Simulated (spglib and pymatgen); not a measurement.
Simulated powder pattern, Fe Kα, λ = 1.93735 Å (kinematic, ideal powder, no thermal factors, no anomalous dispersion; the 14 strongest lines at most, above 1 %, up to 2θ = 90°):

```csv
2θ (°),I/Imax (%)
24.46,38
31.03,27
35.29,100
36.73,71
37.01,30
38.17,55
39.37,86
41.06,89
44.35,45
45.48,39
47.17,49
56.20,48
58.86,65
70.53,29
```

**Question.** Which structure gives this pattern?
A. Nd7V(Se2O)4, Pbam (No. 55), a = 14.4829 Å, b = 15.8476 Å, c = 4.0479 Å, α = β = γ = 90.00°
B. NdTaTiO6, Pna2₁ (No. 33), a = 11.1115 Å, b = 5.3873 Å, c = 7.5513 Å, α = β = γ = 90.00°
C. NdH3(SeO4)3, P6₃/m (No. 176), a = b = 9.4791 Å, c = 6.2495 Å, α = β = 90.00°, γ = 120.00°
D. Nd3Ti3(SeO4)2, P2₁/m (No. 11), a = 9.8205 Å, b = 3.9431 Å, c = 13.5240 Å, α = γ = 90.00°, β = 111.20°

**Answer.** D, Nd3Ti3(SeO4)2, P2₁/m (No. 11), a = 9.8205 Å, b = 3.9431 Å, c = 13.5240 Å, α = γ = 90.00°, β = 111.20°

Other candidates: NdH3(SeO4)3, DFT-relaxed, Materials Project mp-1202675; Nd7V(Se2O)4, DFT-relaxed, Materials Project mp-704623; NdTaTiO6, DFT-relaxed, Materials Project mp-1220116.

The structure is the DFT-relaxed one (GGA, GGA+U or r2SCAN) of Materials Project entry mp-18647. Analysis: spglib and pymatgen, 0.01 Å.
